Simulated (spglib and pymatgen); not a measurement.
## Y$_{2}$InAu$_{2}$ in P4/mbm

Space group P4/mbm (No. 127); a = b = 7.822 Å, c = 3.827 Å, α = β = γ = 90.00°

```csv
atom,site,symmetry,x,y,z
Y,4h,m.2m,0.1700,0.3300,0.5000
In,2a,4/m..,0.0000,0.0000,0.0000
Au,4g,m.2m,0.3708,0.1292,0.0000
```

Generate every atomic position in the conventional cell.

10 atoms, in fractional coordinates:

| atom | x | y | z |
|---|---|---|---|
| Y | 0.1700 | 0.3300 | 0.5000 |
| Y | 0.3300 | 0.8300 | 0.5000 |
| Y | 0.6700 | 0.1700 | 0.5000 |
| Y | 0.8300 | 0.6700 | 0.5000 |
| In | 0.0000 | 0.0000 | 0.0000 |
| In | 0.5000 | 0.5000 | 0.0000 |
| Au | 0.1292 | 0.6292 | 0.0000 |
| Au | 0.3708 | 0.1292 | 0.0000 |
| Au | 0.6292 | 0.8708 | 0.0000 |
| Au | 0.8708 | 0.3708 | 0.0000 |

The structure is the DFT-relaxed one (GGA, GGA+U or r2SCAN) of Materials Project entry mp-1079933. (spglib and pymatgen; tolerance 0.01 Å.)
